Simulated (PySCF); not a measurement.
Gas-phase reaction: ZrCl3OH + HCl = ZrCl4.H2O

Energies from PySCF (xtb for GFN2), thermal terms from the rigid-rotor harmonic-oscillator model, ideal gas at 1 bar. † marks an energy on the PBE0/def2-TZVP geometry and frequencies; other levels use their own. MP2 and CCSD(T) freeze the core. All species are closed-shell singlets. B3LYP is the form with VWN-RPA correlation. Zr: scalar-relativistic def2 core potential, no spin-orbit coupling. Adducts (ZrCl4.H2O) have no counterpoise correction, and HF, PBE, BLYP, B3LYP and PBE0 lack dispersion. ZrCl3OH, ZrCl4.H2O: computed as isolated molecules; such fragments, hydroxides, amides, oligomers or adducts are transient or little studied in the gas. MP2 isn't extrapolated to the basis-set limit. CCSD(T) isn't extrapolated to the basis-set limit.

```
level              ΔH°(298 K), kJ
-----------------  --------------
B3LYP/def2-TZVP†              -51
CCSD(T)/def2-SVP†               ?
GFN2-xTB                     -186
MP2/def2-SVP†                 -81
PBE/def2-SVP                    ?
PBE/def2-TZVP†                  ?
```

Problem. Complete the blanks.

Solution. 
- CCSD(T)/def2-SVP†, ΔH°(298 K), kJ: -78
- PBE/def2-SVP, ΔH°(298 K), kJ: -80
- PBE/def2-TZVP†, ΔH°(298 K), kJ: -60
